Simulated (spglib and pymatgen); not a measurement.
Space group P4/nmm, origin choice 1 (No. 129); a = 4.028 Å, b = 4.028 Å, c = 6.796 Å, α = 90.00°, β = 90.00°, γ = 90.00°

| atom | site | symmetry | x | y | z |
|---|---|---|---|---|---|
| Sm | 2c | 4mm | 0.0000 | 0.5000 | 0.3116 |
| Co | 2a | -4m2 | 0.0000 | 0.0000 | 0.0000 |
| Si | 2c | 4mm | 0.5000 | 0.0000 | 0.1709 |

Question: Expand the sites to the full conventional cell.

Answer: 6 atoms, in fractional coordinates:

| atom | x | y | z |
|---|---|---|---|
| Sm | 0.0000 | 0.5000 | 0.3116 |
| Sm | 0.5000 | 0.0000 | 0.6884 |
| Co | 0.0000 | 0.0000 | 0.0000 |
| Co | 0.5000 | 0.5000 | 0.0000 |
| Si | 0.0000 | 0.5000 | 0.8291 |
| Si | 0.5000 | 0.0000 | 0.1709 |

Coordinates from mp-1019108 of the Materials Project (computed, not measured). (spglib and pymatgen; tolerance 0.01 Å.)
